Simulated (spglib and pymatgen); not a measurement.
```cif
data_AuLi
_chemical_formula_sum 'Li1 Au1'
_space_group_name_H-M_alt 'Pm-3m'
_space_group_IT_number 221
_space_group_name_Hall '-P 4 2 3'
_cell_length_a 3.08395
_cell_length_b 3.08395
_cell_length_c 3.08395
_cell_angle_alpha 90.000
_cell_angle_beta 90.000
_cell_angle_gamma 90.000
loop_
_atom_site_label
_atom_site_type_symbol
_atom_site_symmetry_multiplicity
_atom_site_Wyckoff_symbol
_atom_site_fract_x
_atom_site_fract_y
_atom_site_fract_z
_atom_site_occupancy
Li1 Li 1 a 0.00000 0.00000 0.00000 1
Au1 Au 1 b 0.50000 0.50000 0.50000 1
```

Task: Do the factor-group analysis of the Γ-point phonons.

Result: Point group m-3m, 2 atoms in the primitive cell, 6 modes. Γ = 2T1u. Acoustic: T1u. IR active: T1u. Raman active: none. Silent: none. (Labels as in phonopy's character tables, standard setting.)

Structure: Materials Project mp-1206794, relaxed with DFT. (spglib and pymatgen; tolerance 0.01 Å.)
